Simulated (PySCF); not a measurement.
Gas-phase reaction: 3 InH + H + NH₂ + 2 (CH₃)₃N ⇌ 3 In(CH₃)₂NH₂

Energies from PySCF, thermal terms from the rigid-rotor harmonic-oscillator model, ideal gas at 1 bar. † marks an energy on the PBE0/def2-TZVP geometry and frequencies. Open shells (unrestricted): H (multiplicity 2), NH₂ (multiplicity 2); the rest are closed-shell singlets. In: scalar-relativistic def2 core potential, no spin-orbit coupling. InH, In(CH₃)₂NH₂: computed as isolated molecules; such fragments, hydroxides, amides, oligomers or adducts are transient or little studied in the gas.

| level | ΔH°(298 K), kJ |
|---|---|
| HF/def2-TZVP† | -505 |
| M06-2X/def2-TZVP† | … |
| PBE0/def2-QZVP† | -751 |
| PBE0/def2-SVP† | … |
| ωB97M-V/def2-TZVP† | -778 |
| ωB97X-V/def2-TZVP† | … |

Question: Some entries are withheld; supply them.

Answer: 
- M06-2X/def2-TZVP†, ΔH°(298 K), kJ: -787
- PBE0/def2-SVP†, ΔH°(298 K), kJ: -643
- ωB97X-V/def2-TZVP†, ΔH°(298 K), kJ: -780
